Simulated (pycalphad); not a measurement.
CALPHAD calculation (pycalphad, COST 507 light-alloy database (1999)), 1 atm. These are 1990s assessments: newer ones move some temperatures and phases. Amounts are mole fractions of atoms. Diffusion is slow at the low end, where real alloys seldom reach equilibrium.

### Question
Give the equilibrium state of Al-11.52Zn (wt.%) at 375 K.

### Answer
```
T = 375.00 K, P = 101325 Pa, N = 1 mol of atoms
G = -11145 J/mol, H = 2163 J/mol, S = 35.49 J/(mol K)  (SER reference)
chemical potentials (J/mol): Al -10893, Zn -15849
phase             fraction      x(Al)      x(Zn)
FCC_A1              0.9670     0.9813     0.0187
HCP_ZN              0.0330     0.0012     0.9988
```

### Question
Give the equilibrium state of Al-11.52Zn (wt.%) at 900 K.

### Answer
fcc, fraction 0.737, with 8.5 Zn wt.%; liquid, fraction 0.263, with 19.4 Zn wt.%.

FCC_A1 is fcc; HCP_ZN is hcp (Zn).
